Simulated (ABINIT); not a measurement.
ABINIT run on Ca (Fm-3m, 1 atom in the cell): self-consistent single point

Method: PBEsol, norm-conserving pseudopotentials (PseudoDojo nc-sr-04 PBEsol standard) (plane waves; ABINIT).

This input was run:

```
# Ca, PseudoDojo nc-sr-04 PBEsol standard
pp_dirpath "./"
pseudos "Ca.upf"
acell 3*1.0
rprim
        -0.0000000000    5.2881528954    5.2881528954
         5.2881528954   -0.0000000000    5.2881528954
         5.2881528954    5.2881528954   -0.0000000000
natom 1
ntypat 1
znucl 20
typat 1
xcart    0.0000000000    0.0000000000    0.0000000000
ecut 925 eV
occopt 7
tsmear 0.1 eV
nband 10
kptopt 1
ngkpt 7 7 7
nshiftk 1
shiftk 0 0 0
nstep 60
tolvrs 1.0e-11
prtwf 0
prtden 0
prtvol 1
```

Output (repeated stretches shortened):

```
 Symmetries : space group Fm -3 m (#225); Bravais cF (face-center cubic)

 -outvars: echo values of preprocessed input variables --------
            acell      1.0000000000E+00  1.0000000000E+00  1.0000000000E+00 Bohr
             ecut      3.39931260E+01 Hartree
              ixc     -116133
         kptrlatt        7    0    0      0    7    0      0    0    7
          kptrlen      5.23500428E+01
            natom           1
            nband          10
            ngfft          40      40      40
             nkpt          20
            nstep          60
             nsym          48
           ntypat           1
           occopt           7
            rprim     -0.0000000000E+00  5.2881528954E+00  5.2881528954E+00
                       5.2881528954E+00 -0.0000000000E+00  5.2881528954E+00
                       5.2881528954E+00  5.2881528954E+00 -0.0000000000E+00
          spgroup         225
           tolvrs      1.00000000E-11
           tsmear      3.67493254E-03 Hartree
            typat      1
            znucl       20.00000

== DATASET  1 ==================================================================

 Real(R)+Recip(G) space primitive vectors, cartesian coordinates (Bohr,Bohr^-1):
 R(1)=  0.0000000  5.2881529  5.2881529  G(1)= -0.0945510  0.0945510  0.0945510
 R(2)=  5.2881529  0.0000000  5.2881529  G(2)=  0.0945510 -0.0945510  0.0945510
 R(3)=  5.2881529  5.2881529  0.0000000  G(3)=  0.0945510  0.0945510 -0.0945510
 Unit cell volume ucvol=  2.9576175E+02 bohr^3
 Angles (23,13,12)=  6.00000000E+01  6.00000000E+01  6.00000000E+01 degrees

 getcut: wavevector=  0.0000  0.0000  0.0000  ngfft=  40  40  40
         ecut(hartree)=     33.993   => boxcut(ratio)=   2.03789

12 -116133 2 -1 1746                          pspcod,pspxc,lmax,lloc,mmax
     nproj     2     2     2

   1.24604526E+02                                ecore*ucvol(ha*bohr**3)

_setup2: Arith. and geom. avg. npw (full set) are    2799.583    2799.573

--- !BeginCycle
solver: {iscf: 7, nstep: 60, nline: 4, wfoptalg: 0, }
tolerances: {tolvrs: 1.00E-11, }
...

     iter   Etot(hartree)      deltaE(h)  residm     vres2
 ETOT  1  -38.631635663673    -3.863E+01 7.161E-02 1.139E+00
 ETOT  2  -38.642522642170    -1.089E-02 1.443E-02 6.995E-02
 ETOT  3  -38.642534802565    -1.216E-05 4.665E-03 1.270E-02
 ETOT  4  -38.642536172453    -1.370E-06 4.825E-03 4.660E-04
 ETOT  5  -38.642536204131    -3.168E-08 2.098E-03 1.361E-06
 ETOT  6  -38.642536204395    -2.641E-10 1.821E-03 2.880E-08
 ETOT  7  -38.642536204400    -5.137E-12 1.580E-03 1.549E-09
 ETOT  8  -38.642536204403    -2.892E-12 7.324E-04 8.582E-12

 At SCF step    8       vres2   =  8.58E-12 < tolvrs=  1.00E-11 =>converged.

 Cartesian components of stress tensor (hartree/bohr^3)
  sigma(1 1)=  4.10453341E-05  sigma(3 2)=  0.00000000E+00
  sigma(2 2)=  4.10453341E-05  sigma(3 1)=  0.00000000E+00
  sigma(3 3)=  4.10453341E-05  sigma(2 1)=  0.00000000E+00

 ----iterations are completed or convergence reached----

 reduced coordinates (array xred) for    1 atoms
       0.000000000000      0.000000000000      0.000000000000
 cartesian forces (eV/Angstrom) at end:
    1     -0.00000000000000    -0.00000000000000    -0.00000000000000
 frms,max,avg= 0.0000000E+00 0.0000000E+00   0.000E+00  0.000E+00  0.000E+00 e/A
 length scales=  1.000000000000  1.000000000000  1.000000000000 bohr
              =  0.529177208590  0.529177208590  0.529177208590 angstroms
 Fermi (or HOMO) energy (hartree) =   0.13041   Average Vxc (hartree)=  -0.28455
 Eigenvalues (hartree) for nkpt=  20  k points:
 kpt#   1, nband= 10, wtk=  0.00292, kpt=  0.0000  0.0000  0.0000 (reduced coord)
  -1.41259   -0.71398   -0.71398   -0.71398   -0.01572    0.21313    0.21313    0.21313
   0.25081    0.25081
      occupation numbers for kpt#   1
   2.00000    2.00000    2.00000    2.00000    2.00000    0.00000    0.00000    0.00000
   0.00000    0.00000
 prteigrs : prtvol=0 or 1, do not print more k-points.

--- !EnergyTerms
comment             : Components of total free energy in Hartree
kinetic             :  1.31311149481901E+01
hartree             :  1.00604818067730E+01
xc                  : -7.20091183869612E+00
Ewald energy        : -2.16751584381289E+01
psp_core            :  4.21300341277132E-01
local_psp           : -3.66048796443272E+01
non_local_psp       :  3.22569711933912E+00
internal            : -3.86423557055729E+01
'-kT*entropy'       : -1.80498830310925E-04
total_energy        : -3.86425362044032E+01
total_energy_eV     : -1.05151688598196E+03
band_energy         : -6.95734664219870E+00
...

-Cartesian components of stress tensor (GPa)         [Pressure= -1.2076E+00 GPa]
- sigma(1 1)=  1.20759522E+00  sigma(3 2)=  0.00000000E+00
- sigma(2 2)=  1.20759522E+00  sigma(3 1)=  0.00000000E+00
- sigma(3 3)=  1.20759522E+00  sigma(2 1)=  0.00000000E+00

 Calculation completed.
```

The run converged in 8 iterations.

The starting cell has typed, rounded lattice constants, without a prior relaxation at this level. Its lattice was rescaled by up to half a per cent.
